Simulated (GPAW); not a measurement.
GPAW 25.7.0, DFT, PBE, plane waves, PAW datasets of gpaw-data 1.0.1: ZnS, atoms displaced (from the phase in space group 216, mp-10695), 2 atoms. Basis and mesh were picked for this test and aren't claimed converged.

```json
{
  "cell": "3.81, 3.81, 3.81 Å; 60, 60, 60°",
  "distance_to_the_nearest_atom": "2.30 to 2.30 Å",
  "task": "scf",
  "mode.name": "pw",
  "mode.ecut": "500 eV",
  "xc": "PBE",
  "k mesh": "6×6×6",
  "kpts.gamma": "true",
  "occupations.name": "fermi-dirac",
  "occupations.width": "0.02 eV",
  "convergence.density (electrons an electron)": "1e-05",
  "maxiter": "150",
  "parallel.kpt": "2",
  "parallel.band": "1",
  "parallel.domain": "1",
  "parallel.sl_auto": "false",
  "parallel.augment_grids": "true",
  "mixer.backend": "pulay (default)",
  "mixer.method": "separate (default)",
  "mixer.beta": "0.05 (default)",
  "mixer.nmaxold": "5 (default)",
  "mixer.weight": "50 (default)",
  "convergence.eigenstates (eV² an electron)": "4e-08 (default)",
  "convergence.energy (eV an electron)": "0.0005 (default)",
  "k-points after symmetry (base settings)": "112",
  "bands (base settings)": "13",
  "electrons (base settings)": "18",
  "plane waves (base settings)": "1018",
  "coarse grid (base settings)": "20*20*20",
  "symmetry operations (base settings)": "1"
}
```

One run each.

All on 2 ranks. Base settings, kept where nothing else is said: eigensolver.name = dav (default), eigensolver.niter = 2 (default) (basis not set). The settings tried:
- the base settings
- eigensolver.name = rmm-diis, eigensolver.niter = 5
- basis = dzp
- eigensolver.name = cg
- eigensolver.name = rmm-diis, eigensolver.niter = 3 (default)
- eigensolver.name = cg, eigensolver.niter = 4
- eigensolver.niter = 3
- eigensolver.niter = 1
- eigensolver.name = rmm-diis, eigensolver.niter = 1
- eigensolver.niter = 4

Predict which of these converge in the fewest SCF iterations.

Fewest SCF iterations: eigensolver.niter = 4 (18). Most among those that reach the base run's result: eigensolver.name = rmm-diis, eigensolver.niter = 3 (default) (132). No convergence: eigensolver.name = rmm-diis, eigensolver.niter = 1 (not converged within maxiter = 150).

| setting | SCF iterations | end |
|---|---|---|
| eigensolver.niter = 4 | 18 | converged |
| the base settings | 23 | converged |
| eigensolver.name = rmm-diis, eigensolver.niter = 5 | 24 | converged |
| eigensolver.niter = 3 | 25 | converged |
| basis = dzp | 27 | converged |
| eigensolver.name = cg, eigensolver.niter = 4 | 29 | converged |
| eigensolver.niter = 1 | 32 | converged |
| eigensolver.name = cg | 40 | converged |
| eigensolver.name = rmm-diis, eigensolver.niter = 3 (default) | 132 | converged |
| eigensolver.name = rmm-diis, eigensolver.niter = 1 | 150 | not converged |

An iteration's cost differs between solvers, so these counts don't give the time.
